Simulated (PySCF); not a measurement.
Level of theory: TPSSh-D3(BJ)/def2-TZVP // TPSS-D3(BJ)/def2-SVP (PySCF 2.14.0). Gas-phase values, no solvent. One relaxed conformer stands for a flexible species; it need not be the lowest. 

Reference species: [Zn(NH2)(F)] (neutral, multiplicity 1).

```json
{
  "charge on the central atom (Mulliken)": "0.64 e",
  "coordination_number": "2"
}
```

Changed species: [Zn(NH2)(N(CH3)2)] (Y = N(CH3)2; the reference has Y = F).

### Question
Give the shifts of the charge on the central atom (Mulliken) and coordination number.

### Answer
the charge on the central atom (Mulliken) falls by 0.34 e, to 0.30 e; the coordination number stays essentially unchanged.
